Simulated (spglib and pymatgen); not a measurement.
Ba₃Y₂MoO₉: orthorhombic, a = 6.0995 Å, b = 8.6477 Å, c = 18.3245 Å, α = 90.00°, β = 90.00°, γ = 90.00°.

**Question.** Give the spacings of the planes (1 -1 1) and (2 3 -2) and the angle between them.

**Answer.** d(1 -1 1) = 4.810 Å, d(2 3 -2) = 2.042 Å, angle between normals 85.7°; both lie in the zone [-1 4 5].

**Question.** Compute d for (102) and (3 -2 -1) and their interplanar angle.

**Answer.** d(102) = 5.077 Å, d(3 -2 -1) = 1.831 Å, angle between normals 46.0°; both lie in the zone [4 7 -2].

**Question.** Compute d for (211) and (-1 3 1) and their interplanar angle.

**Answer.** d(211) = 2.841 Å, d(-1 3 1) = 2.580 Å, angle between normals 94.5°; both lie in the zone [-2 -3 7].

The structure is the DFT-relaxed one (GGA, GGA+U or r2SCAN) of Materials Project entry mp-1228052. (spglib and pymatgen; tolerance 0.01 Å.)
